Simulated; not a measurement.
**Sensitivity of a calculation on K₂NaYBr₆ (P1, 10 atoms in the cell) to its settings**

```yaml
crystal:
  lattice:
    - [0.00000, 5.67577, 5.67577]
    - [5.67577, 0.00000, 5.67577]
    - [5.67577, 5.67577, 0.00000]
  atoms:
    - { symbol: K, position: [0.75538, 0.73097, 0.75849] }
    - { symbol: K, position: [0.24370, 0.25243, 0.25756] }
    - { symbol: Na, position: [0.48555, 0.50910, 0.50073] }
    - { symbol: Y, position: [0.00460, 0.99455, 0.00371] }
    - { symbol: Br, position: [0.75140, 0.25303, 0.23378] }
    - { symbol: Br, position: [0.25088, 0.75679, 0.75707] }
    - { symbol: Br, position: [0.23894, 0.75859, 0.24439] }
    - { symbol: Br, position: [0.75997, 0.24265, 0.75146] }
    - { symbol: Br, position: [0.24965, 0.24856, 0.75254] }
    - { symbol: Br, position: [0.75993, 0.75334, 0.24029] }
```

Base run A: HSE06 run with an electronic-structure code, self-consistent single point.

Its settings: basis.ecutwfc = 420 eV; kpoints.mp_grid.grid = 2 2 2; kpoints.mp_grid.shift = 0.5 0.5 0.5; hamiltonian.xc = hse06; hamiltonian.pseudopotentials = {kind: paw}, with the files named one by one; scf.occupations.method = fixed.

The starting cell comes from a database of computed structures (which also holds hypothetical and non-ambient phases and stackings), without a prior relaxation at this level. Its atoms were displaced at random from the sites of space group no. 225. The program's pressure includes its estimate of the finite-basis (Pulay) stress. The shifted mesh does not hold Γ, so a gap read on it misses any band edge there.

ΔF is the free energy per atom less that of run A. A dash stands where there is no value to compare (another energy zero or no entropy term, no result, no spin, no clean gap, or a mesh too coarse for one). Absolute energies have different zeros for different potentials, functionals, Hubbard and dispersion terms and are not compared across them.

Runs D sample the zone with one or two k-points, far too few for so small a cell.

Runs:
- B: hamiltonian.xc: hse06 → pbesol; hamiltonian.pseudopotentials: {kind: paw}, with the files named one by one → {kind: paw} (the program's default PAW files) [PBEsol]
- C: hamiltonian.xc: hse06 → pbe0 [PBE0]
- D: kpoints.mp_grid.grid: 2 2 2 → 1 1 1
- E: scf.convergence.dr2_threshold: default (1e-07 eV) → 1e-10 eV
- F: scf.mixing.algorithm: default (the program chose MSR1) → anderson; scf.mixing.beta: default → 1
- G: scf.self_checks: default → high

| run | ΔF (meV/atom) | pressure (GPa) | largest force (eV/Å) | gap on the mesh (eV) | k-points | rough core time (s) |
|---|---|---|---|---|---|---|
| A | 0.00 | -0.19 | 0.688 | 5.512 | 4 | 200 |
| B | – | -0.91 | 0.644 | 4.219 | 4 | 8 |
| C | – | -0.21 | 0.690 | 6.245 | 4 | 100 |
| D | -7.2 | -0.24 | 0.702 | 5.811 | 1 | 20 |
| E | 0.00 | -0.19 | 0.688 | 5.512 | 4 | 200 |
| F | 0.00 | -0.19 | 0.688 | 5.512 | 4 | 200 |
| G | 0.00 | -0.19 | 0.688 | 5.512 | 4 | 200 |

Run B against A: The pressure goes from -0.19 to -0.91 GPa, the largest force goes from 0.688 to 0.644 eV/Å and the gap on the mesh goes from 5.512 to 4.219 eV.

Run C against A: The pressure hardly changes (-0.19 to -0.21 GPa), the largest force hardly changes (0.688 to 0.690 eV/Å) and the gap on the mesh goes from 5.512 to 6.245 eV.

Run D against A: The free energy drops by 7.2 meV/atom, the pressure hardly changes (-0.19 to -0.24 GPa), the largest force goes from 0.688 to 0.702 eV/Å and the gap on the mesh goes from 5.512 to 5.811 eV.

Keys are those of the program.
